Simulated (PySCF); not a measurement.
Gas-phase reaction: GaH3 + F2 → GaH + 2 HF

Method: PySCF energies (xtb for GFN2) plus ideal-gas RRHO corrections (1 bar). † marks an energy on the PBE0/def2-TZVP geometry and frequencies; other levels use their own. MP2 and CCSD(T) freeze the core. All species are closed-shell singlets. B3LYP is the form with VWN-RPA correlation. Ga: all electrons, no relativistic terms. GaH3, GaH: computed as isolated molecules; such fragments, hydroxides, amides, oligomers or adducts are transient or little studied in the gas. MP2 isn't extrapolated to the basis-set limit; its ΔH°(298 K) is -442.1 kJ in def2-SVP and -478.6 kJ in def2-TZVPP. CCSD(T) isn't extrapolated to the basis-set limit; its ΔH°(298 K) is -427.7 kJ in def2-SVP and -457.0 kJ in def2-TZVPP. The harmonic model lacks anharmonicity and excited electronic states, which grow with temperature; levels with a mode under 35 cm⁻¹ are left out.

ΔH° and ΔS° at 298 K: B3LYP/def2-TZVP† -454 kJ, 127 J/K; CCSD(T)/def2-SVP† -428 kJ, 127 J/K; GFN2-xTB -324 kJ, 126 J/K; HF/def2-TZVP† -499 kJ, 127 J/K; MP2/def2-SVP† -442 kJ, 127 J/K; MP2/def2-TZVPP† -479 kJ, 127 J/K.

Problem. With the heat capacities included, give log10 K (1 bar) at 500, 600, 1600, 1800, 2500 K from B3LYP/def2-TZVP†, CCSD(T)/def2-SVP†, GFN2-xTB, HF/def2-TZVP†, MP2/def2-SVP†, MP2/def2-TZVPP†.

Solution. 
```json
[
 {"T (K)": "500", "B3LYP/def2-TZVP†": "54.1", "CCSD(T)/def2-SVP†": "51.4", "GFN2-xTB": "40.5", "HF/def2-TZVP†": "58.8", "MP2/def2-SVP†": "52.9", "MP2/def2-TZVPP†": "56.7"},
 {"T (K)": "600", "B3LYP/def2-TZVP†": "46.2", "CCSD(T)/def2-SVP†": "43.9", "GFN2-xTB": "34.9", "HF/def2-TZVP†": "50.2", "MP2/def2-SVP†": "45.2", "MP2/def2-TZVPP†": "48.4"},
 {"T (K)": "1600", "B3LYP/def2-TZVP†": "21.5", "CCSD(T)/def2-SVP†": "20.6", "GFN2-xTB": "17.1", "HF/def2-TZVP†": "23.0", "MP2/def2-SVP†": "21.1", "MP2/def2-TZVPP†": "22.3"},
 {"T (K)": "1800", "B3LYP/def2-TZVP†": "19.8", "CCSD(T)/def2-SVP†": "19.0", "GFN2-xTB": "15.9", "HF/def2-TZVP†": "21.1", "MP2/def2-SVP†": "19.5", "MP2/def2-TZVPP†": "20.5"},
 {"T (K)": "2500", "B3LYP/def2-TZVP†": "16.0", "CCSD(T)/def2-SVP†": "15.4", "GFN2-xTB": "13.1", "HF/def2-TZVP†": "16.9", "MP2/def2-SVP†": "15.7", "MP2/def2-TZVPP†": "16.5"}
]
```
